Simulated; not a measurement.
Worked example: self-consistent single point of Rb3Br2Cl (I4/mmm, 6 atoms in the cell) in the unnamed code.

Level of theory: PBE0 (plane waves, PAW; the unnamed code).

```yaml
crystal:
  lattice:
    - [-2.37296, 2.37296, 10.04467]
    - [2.37296, -2.37296, 10.04467]
    - [2.37296, 2.37296, -10.04467]
  atoms:
    - { symbol: Rb, position: [0.66364, 0.66364, 0.00000] }
    - { symbol: Rb, position: [0.33636, 0.33636, 0.00000] }
    - { symbol: Rb, position: [0.00000, 0.00000, 0.00000] }
    - { symbol: Br, position: [0.83310, 0.83310, 0.00000] }
    - { symbol: Br, position: [0.16690, 0.16690, 0.00000] }
    - { symbol: Cl, position: [0.50000, 0.50000, 0.00000] }
```

Reference input (self-consistent single point, DFT, PBE0, plane waves, default PAW files): basis.ecutwfc = 420 eV; kpoints.mp_grid.grid = 3 3 3; hamiltonian.xc = pbe0; hamiltonian.pseudopotentials = {kind: paw}, with the files named one by one; scf.occupations.method = fixed. This run's input differs from it in these lines:

Input for the unnamed code:
```diff
@@ -14,3 +14,3 @@
 basis:
-  ecutwfc: 420.0
+  ecutwfc: 250.0
 kpoints:
```

The program printed (abridged):

```
   [... inner SCF lines left out ...]
SCF 1 stopped early in 2 iterations: F = -16458.321785 eV  dr2 = 8.55e-4
Functional: x = 0.75 pbe(κ = 0.804, μ = 0.2195149727645171) + 0.25 exact, c = pbe(β = 0.06672455060314922)
Exchange kernel: α = 0.2500, full range, Wigner–Seitz truncation, v(0) = 10779.3032 eV·Å³, q-mesh 3×3×3, nearest image of the exchange supercell L = 14.24 Å, …
SCF 2 stopped early in 6 iterations: F = -16470.214706 eV  dr2 = 3.59e-7
hybrid outer 1: dexx = +8.489e-3 eV, tail = 1.64e-5 eV
Exchange kernel: α = 0.2500, full range, Wigner–Seitz truncation, v(0) = 10779.3032 eV·Å³, q-mesh 3×3×3, nearest image of the exchange supercell L = 14.24 Å, …
SCF 3 converged in 5 iterations: F = -16470.214994 eV  dr2 = 4.55e-10
hybrid outer 2: dexx = +4.599e-7 eV, tail = 9.65e-9 eV, Δε = 2.20e-3 eV (about 4.88e-5 eV left of the loop's levels), ΔF = 1.39e-3 eV/Å (tail 3.13e-4)
hybrid SCF converged: 2 outer / 11 inner (+2 warm-up), last move |dexx| = 4.60e-7 eV, tail = 9.65e-9 eV
Stability not checked (fock_operator)
Free energy (F): -16470.214994 eV
Frozen-core exchange: fock
Internal energy: -16470.214994 eV  (E = F + TS)
E sigma→0 (E₀):  -16470.214994 eV
Fermi energy:    0.158578 eV
--- Forces (eV/Å), atoms counted from 1 ---
  atom   1  Rb     0.00000000     0.00000000    -0.02500940
  atom   2  Rb    -0.00000000     0.00000000     0.02500940
  atom   3  Rb     0.00000000     0.00000000     0.00000000
  atom   4  Br    -0.00000000    -0.00000000    -0.01336119
  atom   5  Br     0.00000000     0.00000000     0.01336119
  atom   6  Cl    -0.00000000     0.00000000     0.00000000
--- Stress (GPa, compression-positive) ---
        1.176673       0.000000       0.000000
        0.000000       1.176673      -0.000000
       -0.000000       0.000000       1.184943
  P = ⅓ Tr σ = 1.1794 GPa (11.794 kbar)
  The stress holds the Pulay correction. Without it, at fixed plane waves, as pw.x and ABINIT print it: P = -0.6508 GPa
```

The run converged, with 13 iterations in all over 3 SCF loops. Against the reference run the free energy goes up by 68.6 meV/atom, the pressure stays at 1.18 GPa, the largest force moves little (0.027 to 0.025 eV/Å) and the gap on the mesh goes from 6.441 to 6.465 eV.

The starting cell comes from a database of computed structures (which also holds hypothetical and non-ambient phases and stackings), without a prior relaxation at this level. Its lattice was rescaled by a random factor within 2.5 % of one. The unnamed code's pressure includes its estimate of the finite-basis (Pulay) stress. Without the estimate this run gives -0.65 GPa. The cutoff lies below the one recommended for these files.

Cost on one core of a shared machine: roughly 50 s.
